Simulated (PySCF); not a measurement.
Gas-phase reaction: 5 C₂H₄ = 4 CH₃ + 2 C₃H₄ (propyne)

Method: PySCF energies plus ideal-gas RRHO corrections (1 bar). 'Table' is the NASA 1993 thermochemical table (part measured, part estimated). † marks an energy on the PBE0/def2-TZVP geometry and frequencies; other levels use their own. MP2 and CCSD(T) freeze the core. Open shells (unrestricted): CH₃ (multiplicity 2); the rest are closed-shell singlets. MP2 isn't extrapolated to the basis-set limit; its ΔH°(298 K) is 656.8 kJ in def2-SVP and 669.3 kJ in def2-TZVPP. CCSD(T) isn't extrapolated to the basis-set limit; its ΔH°(298 K) is 681.7 kJ in def2-SVP and 681.3 kJ in def2-TZVPP. The harmonic model lacks anharmonicity and excited electronic states, which grow with temperature; levels with a mode under 35 cm⁻¹ are left out.

```csv
level,"ΔH°(298 K), kJ",minus table,"ΔG°(1600 K), kJ"
table,694.1,-,373.2
CCSD(T)/def2-SVP†,681.7,-12.4,353.6
HF/def2-TZVP†,458.9,-235.2,130.8
M06-2X/def2-TZVP†,682.0,-12.1,353.9
MP2/def2-SVP†,656.8,-37.3,328.7
PBE/def2-SVP,707.6,13.5,377.1
ωB97X-V/def2-TZVP†,693.0,-1.1,364.9
```
